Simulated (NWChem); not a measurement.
|  | SMILES | formula | geometry optimised at |
|---|---|---|---|
| A | OB[SiH3] | BSiH5O | PBE0/def2-SVP |
| B | O(B(S)C)C | C2H7BOS | PBE0/def2-SVP |
| C | C[O][Zn][NH2] | CH5NOZn | PBE0/def2-SVP |
| D | C=C[SiH](F)Cl | C2H4ClFSi | PBE0/def2-SVP |

Task: Rank by dipole moment, lowest first, as NWChem gives it at PBE/6-31G*. Flexible species stand in one conformer each, which need not be the lowest.

Result: B (0.33 D), A (1.42 D), C (2.21 D), D (2.61 D)
